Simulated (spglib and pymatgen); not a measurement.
**TmAlAu: a form to analyse**

```yaml
crystal:
  lattice:
    - [7.04229, 0.00000, 0.00000]
    - [0.00000, 4.41474, 0.00000]
    - [0.00000, 0.00000, 7.71313]
  atoms:
    - { symbol: Tm, position: [0.00821, 0.25000, 0.69929] }
    - { symbol: Tm, position: [0.99179, 0.75000, 0.30071] }
    - { symbol: Tm, position: [0.49179, 0.75000, 0.19929] }
    - { symbol: Tm, position: [0.50821, 0.25000, 0.80071] }
    - { symbol: Al, position: [0.17566, 0.25000, 0.07803] }
    - { symbol: Al, position: [0.82434, 0.75000, 0.92197] }
    - { symbol: Al, position: [0.32434, 0.75000, 0.57803] }
    - { symbol: Al, position: [0.67566, 0.25000, 0.42197] }
    - { symbol: Au, position: [0.28388, 0.25000, 0.40604] }
    - { symbol: Au, position: [0.71612, 0.75000, 0.59396] }
    - { symbol: Au, position: [0.21612, 0.75000, 0.90604] }
    - { symbol: Au, position: [0.78388, 0.25000, 0.09396] }
```

**Question.** Compute the reciprocal basis b1, b2, b3 (a_i·b_j = 2π δ_ij).

**Answer.** rows in 1/Å:
```
0.8922  0.0000  0.0000
0.0000  1.4232  0.0000
0.0000  0.0000  0.8146
```

Zone volume 1.034 Å⁻³.

**Question.** How many irreducible k-points remain of a Γ-centred 6×10×6 mesh, with time reversal?

**Answer.** 96 of 360.

The structure is the DFT-relaxed one (GGA, GGA+U or r2SCAN) of Materials Project entry mp-1102248. Analysis: spglib and pymatgen, 0.01 Å.
